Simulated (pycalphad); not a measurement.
All values are pycalphad results on the COST 507 light-alloy database (1999) (1 atm), not direct measurements. The data set is of 1999 and partly superseded. Diffusion is slow at the low end, where real alloys seldom reach equilibrium.

Molar enthalpy of Al-93.69Cu (wt.%) in equilibrium (SER reference):

```tsv
T (K)	H (kJ/mol)	phases
2050	53.97	liquid
1970	51.39	liquid
1890	48.81	liquid
1810	46.22	liquid
1730	43.64	liquid
1650	41.06	liquid
1570	38.48	liquid
1490	35.89	liquid
1410	33.31	liquid
1370	32.02	liquid
1330	24.26	fcc + liquid
1290	18.04	fcc
1250	16.85	fcc
1170	14.47	fcc
1090	12.12	fcc
1010	9.78	fcc
930	7.45	fcc
850	5.15	fcc
770	2.89	fcc
690	0.68	fcc
610	-1.50	fcc
530	-3.64	fcc
```

Cooling from 1370 K to 1290 K, across the freezing range, releases 14.0 kJ/mol, or 239 J/g. The slope is 32 J/(mol K) in the liquid and 30 J/(mol K) just below the solidus, where it includes any heat of precipitation. Liquidus 1333 K, solidus 1327 K. Changes were sought between steps of 40 K, so a narrower field can be missed.
